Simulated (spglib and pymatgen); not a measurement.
```cif
data_Li6O12Sb2Zn4
_chemical_formula_sum 'Li6 Zn4 Sb2 O12'
_space_group_name_H-M_alt 'C2/m'
_space_group_IT_number 12
_space_group_name_Hall '-C 2y'
_cell_length_a 5.31978
_cell_length_b 9.17071
_cell_length_c 5.27085
_cell_angle_alpha 90.000
_cell_angle_beta 110.294
_cell_angle_gamma 90.000
loop_
_space_group_symop_operation_xyz
  'x, y, z'
  '-x, -y, -z'
  '-x, y, -z'
  'x, -y, z'
  'x+1/2, y+1/2, z'
  '-x+1/2, -y+1/2, -z'
  '-x+1/2, y+1/2, -z'
  'x+1/2, -y+1/2, z'
loop_
_atom_site_label
_atom_site_type_symbol
_atom_site_symmetry_multiplicity
_atom_site_Wyckoff_symbol
_atom_site_fract_x
_atom_site_fract_y
_atom_site_fract_z
_atom_site_occupancy
Li1 Li 4 h 0.50000 0.32990 0.50000 1
Li2 Li 2 d 0.00000 0.50000 0.50000 1
Zn1 Zn 4 g 0.00000 0.33340 0.00000 1
Sb1 Sb 2 a 0.00000 0.00000 0.00000 1
O1 O 8 j 0.23562 0.15691 0.23558 1
O2 O 4 i 0.26473 0.50000 0.22852 1
```

Question: Treat the ions as point charges Li +1, Zn +2, Sb +5, O -2: what are the Madelung potentials and the lattice sum per formula unit?

Answer: Ewald energy -334.33 eV per Li3Zn2SbO6 (-32258 kJ/mol). Potentials: Li (4h) -16.09 V, Li (2d) -16.02 V, Zn (4g) -22.22 V, Sb (2a) -47.67 V, O (8j) 24.37 V, O (4i) 24.58 V (zero of potential: the cell average). This is the point-charge term alone, without repulsion, polarisation or covalency.

Coordinates from mp-557328 of the Materials Project (computed, not measured). Analysis: spglib and pymatgen, 0.01 Å.
